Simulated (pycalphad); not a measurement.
Phase fractions of Mg-19.99Cr-1.012Al-2.612Cu (wt.%)

Source of the numbers: pycalphad with the COST 507 light-alloy database (1999); pressure 1 atm. No gas phase is included, though pure Mg would boil below 1650 K. The database dates from 1999; later assessments differ in places, in temperatures and in the compounds included. The system is extrapolated from its subsystems; higher-order compounds may be missing. Phase fractions are per mole of atoms. Kinetics are ignored, which matters at the lower temperatures.

| T (K) | liquid | bcc | hcp | CUMG2 |
|---|---|---|---|---|
| 1650 | 0.889 | 0.111 | - | - |
| 1600 | 0.889 | 0.111 | - | - |
| 1550 | 0.888 | 0.112 | - | - |
| 1500 | 0.888 | 0.112 | - | - |
| 1450 | 0.887 | 0.113 | - | - |
| 1400 | 0.887 | 0.113 | - | - |
| 1350 | 0.887 | 0.113 | - | - |
| 1300 | 0.886 | 0.114 | - | - |
| 1250 | 0.886 | 0.114 | - | - |
| 1200 | 0.886 | 0.114 | - | - |
| 1150 | 0.885 | 0.115 | - | - |
| 1100 | 0.885 | 0.115 | - | - |
| 1050 | 0.885 | 0.115 | - | - |
| 1000 | 0.885 | 0.115 | - | - |
| 950 | 0.884 | 0.116 | - | - |
| 900 | 0.432 | 0.116 | 0.452 | - |
| 850 | 0.139 | 0.117 | 0.744 | - |
| 800 | 0.087 | 0.117 | 0.797 | - |
| 750 | - | 0.117 | 0.850 | 0.033 |
| 700 | - | 0.117 | 0.849 | 0.034 |
| 650 | - | 0.117 | 0.849 | 0.034 |
| 600 | - | 0.117 | 0.849 | 0.034 |
| 550 | - | 0.117 | 0.849 | 0.034 |
| 500 | - | 0.117 | 0.849 | 0.034 |
| 450 | - | 0.117 | 0.849 | 0.034 |
| 400 | - | 0.117 | 0.849 | 0.034 |
| 350 | - | 0.117 | 0.849 | 0.034 |

Database names, with the compositions (at.%) that they take in these runs: CUMG2: Mg 67 Cu 33.
